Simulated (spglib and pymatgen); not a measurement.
## NaErCl4: a form to analyse

Space group P2/c (No. 13); a = 6.3052 Å, b = 7.6011 Å, c = 6.7236 Å, α = γ = 90.00°, β = 92.21°

```tsv
atom	site	symmetry	x	y	z
Na	2f	2	0.5000	0.6445	0.2500
Er	2e	2	0.0000	0.1562	0.2500
Cl	4g	1	0.2546	0.3766	0.4064
Cl	4g	1	0.2256	0.1059	0.9329
```

With the formal charges Na +1, Er +3, Cl -1, give the electrostatic site potentials and the Ewald energy per formula unit.

Ewald energy -57.15 eV per NaErCl4 (-5514 kJ/mol). Potentials: Na (2f) -10.96 V, Er (2e) -21.52 V, Cl (4g at 0.255, 0.377, 0.406) 8.62 V, Cl (4g at 0.226, 0.106, 0.933) 10.77 V (zero of potential: the cell average). This is the point-charge term alone, without repulsion, polarisation or covalency.

Structure: Materials Project mp-29083, relaxed with DFT. Analysis: spglib and pymatgen, 0.01 Å.
